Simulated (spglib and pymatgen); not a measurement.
LaIn₄Ni: orthorhombic, a = 4.5109 Å, b = 16.9424 Å, c = 7.2310 Å, α = 90.00°, β = 90.00°, γ = 90.00°.

### Question
Give the spacings of the planes (-2 3 2) and (1 1 -1) and the angle between them.

### Answer
d(-2 3 2) = 1.812 Å, d(1 1 -1) = 3.733 Å, angle between normals 148.6°; both lie in the zone [-1 0 -1].

### Question
Compute d for (3 0 -1) and (201) and their interplanar angle.

### Answer
d(3 0 -1) = 1.472 Å, d(201) = 2.153 Å, angle between normals 29.1°; both lie in the zone [0 -1 0].

### Question
Compute d for (-1 -1 2) and (331) and their interplanar angle.

### Answer
d(-1 -1 2) = 2.783 Å, d(331) = 1.425 Å, angle between normals 118.3°; both lie in the zone [-1 1 0].

Coordinates from mp-20303 of the Materials Project (computed, not measured). Analysis: spglib and pymatgen, 0.01 Å.
